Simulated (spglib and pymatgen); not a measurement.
Simulated powder pattern, Cu Kα1, λ = 1.54056 Å (kinematic, ideal powder, no thermal factors, no anomalous dispersion; the 14 strongest lines at most, above 1 %, up to 2θ = 90°):

```json
[
 {"2θ (°)": "13.97", "I/Imax (%)": "46"},
 {"2θ (°)": "19.74", "I/Imax (%)": "27"},
 {"2θ (°)": "20.26", "I/Imax (%)": "36"},
 {"2θ (°)": "24.94", "I/Imax (%)": "39"},
 {"2θ (°)": "29.57", "I/Imax (%)": "100"},
 {"2θ (°)": "30.96", "I/Imax (%)": "69"},
 {"2θ (°)": "35.50", "I/Imax (%)": "35"},
 {"2θ (°)": "36.80", "I/Imax (%)": "24"},
 {"2θ (°)": "41.40", "I/Imax (%)": "16"},
 {"2θ (°)": "42.35", "I/Imax (%)": "19"},
 {"2θ (°)": "46.84", "I/Imax (%)": "16"},
 {"2θ (°)": "55.46", "I/Imax (%)": "21"},
 {"2θ (°)": "56.78", "I/Imax (%)": "20"},
 {"2θ (°)": "67.95", "I/Imax (%)": "20"}
]
```

Q: Which structure gives this pattern?
A. V2SiPb5O12, Pm (No. 6), a = 10.1702 Å, b = 7.4616 Å, c = 10.1992 Å, α = γ = 90.00°, β = 119.42°
B. LiFe(SiO3)2, C222 (No. 21), a = 5.3720 Å, b = 9.3256 Å, c = 5.6402 Å, α = β = γ = 90.00°
C. Li2VCrO4, C2/m (No. 12), a = 9.9188 Å, b = 2.9677 Å, c = 5.1439 Å, α = γ = 90.00°, β = 99.33°
D. LiV(SiO3)2, P2₁/c (No. 14), a = 9.4061 Å, b = 8.7585 Å, c = 5.3676 Å, α = γ = 90.00°, β = 102.82°

A: D, LiV(SiO3)2, P2₁/c (No. 14), a = 9.4061 Å, b = 8.7585 Å, c = 5.3676 Å, α = γ = 90.00°, β = 102.82°

Other candidates: V2SiPb5O12, DFT-relaxed, Materials Project mp-1217159; Li2VCrO4, DFT-relaxed, Materials Project mp-755540; LiFe(SiO3)2, DFT-relaxed, Materials Project mp-752617.

Coordinates from mp-559840 of the Materials Project (computed, not measured). By spglib and pymatgen, symprec 0.01 Å.
